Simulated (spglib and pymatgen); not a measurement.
Al2O3: a form to analyse

```
Al2O3
1.0
    7.08994     0.00000     0.00000
    0.00000     4.84693     0.00000
    0.00000     0.00000     4.98540
Al O
8 12
Direct
  0.39040   0.25215   0.03051
  0.60960   0.74785   0.96949
  0.10960   0.24785   0.53051
  0.89040   0.75215   0.46949
  0.89040   0.24785   0.96949
  0.10960   0.75215   0.03051
  0.60960   0.25215   0.46949
  0.39040   0.74785   0.53051
  0.65400   0.10702   0.10198
  0.34600   0.89298   0.89802
  0.84600   0.39298   0.60198
  0.15400   0.60702   0.39802
  0.15400   0.39298   0.89802
  0.84600   0.60702   0.10198
  0.34600   0.10702   0.39802
  0.65400   0.89298   0.60198
  0.00000   0.04940   0.25000
  0.00000   0.95060   0.75000
  0.50000   0.45060   0.75000
  0.50000   0.54940   0.25000
```

**Question.** Give the reciprocal lattice vectors (with 2π) and the volume of the Brillouin zone.

**Answer.** rows in 1/Å:
```
0.8862  0.0000  0.0000
0.0000  1.2963  0.0000
0.0000  0.0000  1.2603
```

Zone volume 1.448 Å⁻³.

**Question.** How many irreducible k-points remain of a Γ-centred 3×5×5 mesh, with time reversal?

**Answer.** 18 of 75.

The structure is the DFT-relaxed one (GGA, GGA+U or r2SCAN) of Materials Project entry mp-1938. Analysis: spglib and pymatgen, 0.01 Å.
